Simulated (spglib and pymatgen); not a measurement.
Mg(As$_{2}$Rh$_{3}$)$_{2}$ in P-6m2

```cif
data_As4MgRh6
_chemical_formula_sum 'Mg1 As4 Rh6'
_space_group_name_H-M_alt 'P-6m2'
_space_group_IT_number 187
_space_group_name_Hall 'P -6 2'
_cell_length_a 7.28400
_cell_length_b 7.28400
_cell_length_c 3.63996
_cell_angle_alpha 90.000
_cell_angle_beta 90.000
_cell_angle_gamma 120.000
loop_
_atom_site_label
_atom_site_type_symbol
_atom_site_symmetry_multiplicity
_atom_site_Wyckoff_symbol
_atom_site_fract_x
_atom_site_fract_y
_atom_site_fract_z
_atom_site_occupancy
Mg1 Mg 1 a 0.00000 0.00000 0.00000 1
As1 As 3 k 0.37318 0.18659 0.50000 1
As2 As 1 c 0.33333 0.66667 0.00000 1
Rh1 Rh 3 k 0.19402 0.38804 0.50000 1
Rh2 Rh 3 j 0.53465 0.06930 0.00000 1
```

**Question.** How many optical modes are there at Γ, of which symmetry, and which show in IR and Raman spectra?

**Answer.** Point group -6m2, 11 atoms in the primitive cell, 33 modes. Γ = 3A1' + 3A2' + 8E' + 5A2'' + 3E''. Acoustic: E' + A2''. IR active: 7E' + 4A2''. Raman active: 3A1' + 7E' + 3E''. Silent: 3A2'. (Labels as in phonopy's character tables, standard setting.)

The structure is the DFT-relaxed one (GGA, GGA+U or r2SCAN) of Materials Project entry mp-16043. (spglib and pymatgen; tolerance 0.01 Å.)
